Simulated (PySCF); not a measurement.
H₆O₃SiSn, SMILES [OH][Sn]([OH])([OH])[SiH3]. Heavy atoms are numbered as in [OH:1][Sn:2]([OH:3])([OH:4])[SiH3:5]. Hydrogens are named by the atom that carries them.

Coordinates come from a PBE0-D3(BJ)/def2-SVP optimisation. The structure was generated by enumeration; whether it is a known compound was not checked. The def2 effective core potentials stand for the cores of Sn; spin–orbit coupling is left out. One conformer was computed; it need not be the lowest.

Method: PBE/def2-TZVP (PySCF).

Atomic charges (e), one atom of each kind:

| atom | Löwdin | Mulliken |
|---|---|---|
| O1 (OH) | -0.32 | -0.64 |
| Sn2 | 0.41 | 1.03 |
| Si5 (SiH3) | 0.11 | -0.10 |
| H on O1 | 0.16 | 0.31 |
| H on Si5 | -0.01 | 0.01 |
